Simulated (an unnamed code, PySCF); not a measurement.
Constitutional and geometric isomers with formula C2H2. All species are isolated molecules in the gas phase. Strings in code marks are SMILES.

Quantity: electronic energy of isomers of C2H2 relative to `C#C`, in kJ/mol. The restricted reference of `[C]=C` is unstable towards unrestricted orbitals.

Level 1: composite: frozen-core CCSD(T) with HF/cc-pVQZ and the correlation energy extrapolated as X^-3 from cc-pVTZ and cc-pVQZ, plus CCSDT(Q) minus CCSD(T) in cc-pVTZ // B3LYP-D3(BJ)/def2-TZVP (unnamed code)
Level 2: LDA/cc-pVTZ // B3LYP-D3(BJ)/def2-TZVP (unnamed code)
Level 3: r2SCAN/cc-pVTZ // B3LYP-D3(BJ)/def2-TZVP (unnamed code)
Level 4: HF/6-31G* // B3LYP-D3(BJ)/def2-TZVP (PySCF)

```tsv
species	level 1	level 2	level 3	level 4
`[C]=C`	188.2	204.3	188.1	142.5
```
